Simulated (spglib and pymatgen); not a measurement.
**CsI$_{4}$ structure problem**

This cell was written in a non-standard basis with a shifted origin.

```cif
data_Cs4I16
_chemical_formula_sum 'Cs4 I16'
_space_group_name_H-M_alt 'P 1'
_space_group_IT_number 1
_cell_length_a 20.40900
_cell_length_b 11.92919
_cell_length_c 13.76694
_cell_angle_alpha 111.229
_cell_angle_beta 147.734
_cell_angle_gamma 95.508
loop_
_space_group_symop_operation_xyz
  'x, y, z'
loop_
_atom_site_label
_atom_site_type_symbol
_atom_site_fract_x
_atom_site_fract_y
_atom_site_fract_z
_atom_site_occupancy
Cs1 Cs 0.72405 0.09893 0.86290 1
Cs2 Cs 0.55873 0.05129 0.19758 1
Cs3 Cs 0.80983 0.80239 0.19978 1
Cs4 Cs 0.97515 0.85003 0.86510 1
I1 I 0.06770 0.75965 0.68860 1
I2 I 0.04487 0.62090 0.10136 1
I3 I 0.52675 0.75655 0.26729 1
I4 I 0.07319 0.36460 0.62968 1
I5 I 0.63390 0.99433 0.00052 1
I6 I 0.48901 0.28042 0.96132 1
I7 I 0.46618 0.14167 0.37408 1
I8 I 0.42946 0.28989 0.09164 1
I9 I 0.00713 0.14477 0.79539 1
I10 I 0.95941 0.59705 0.19995 1
I11 I 0.10442 0.61143 0.97104 1
I12 I 0.57447 0.30427 0.86273 1
I13 I 0.35470 0.54665 0.76260 1
I14 I 0.89998 0.90699 0.06216 1
I15 I 0.17918 0.35467 0.30008 1
I16 I 0.46069 0.53672 0.43300 1
```

Task: Find the space group, the conventional cell and the occupied Wyckoff positions.

Result: Monoclinic, point group 2/m, Pearson symbol mP20; the primitive cell holds 20 atoms. Sites, in one of the equivalent choices of origin:

Space group P2₁/c (No. 14); a = 10.3692 Å, b = 9.0558 Å, c = 11.4408 Å, α = 90.00°, β = 113.90°, γ = 90.00°

```
atom  site  symmetry       x       y       z
----  ----  --------  ------  ------  ------
Cs      4e         1  0.2738  0.1256  0.1912
I       4e         1  0.3297  0.5239  0.0461
I       4e         1  0.4525  0.8565  0.0082
I       4e         1  0.1219  0.7079  0.1077
I       4e         1  0.0585  0.3978  0.3233
```

Coordinates from mp-571011 of the Materials Project (computed, not measured). (spglib and pymatgen; tolerance 0.01 Å.)
